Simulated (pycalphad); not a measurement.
CALPHAD calculation (pycalphad, COST 507 light-alloy database (1999)), 1 atm. These are 1990s assessments: newer ones move some temperatures and phases. Diffusion is slow at the low end, where real alloys seldom reach equilibrium.

## Al-0.89Li-2.67Cu (at.%): equilibrium cooling sequence

| T (°C) | phases above | phases below |
|---|---|---|
| 644.5 | liquid | fcc + liquid |
| 542.5 | fcc + liquid | ALCU_THETA + fcc + liquid |
| 542.4 | ALCU_THETA + fcc + liquid | ALCU_THETA + fcc |
| 406.5 | ALCU_THETA + fcc | ALCULI_TB + ALCU_THETA + fcc |
| 301.5 | ALCULI_TB + ALCU_THETA + fcc | ALCULI_TB + fcc |
| 161.7 | ALCULI_TB + fcc | ALCULI_T1 + ALCULI_TB + fcc |

Changes were sought between steps of 20 K, so a narrower field can be missed.

Database names, with the compositions (at.%) that they take in these runs: ALCU_THETA: Al 67 Cu 32; ALCULI_TB: Al 60 Cu 32 Li 8; ALCULI_T1: Al 50 Li 25 Cu 25.
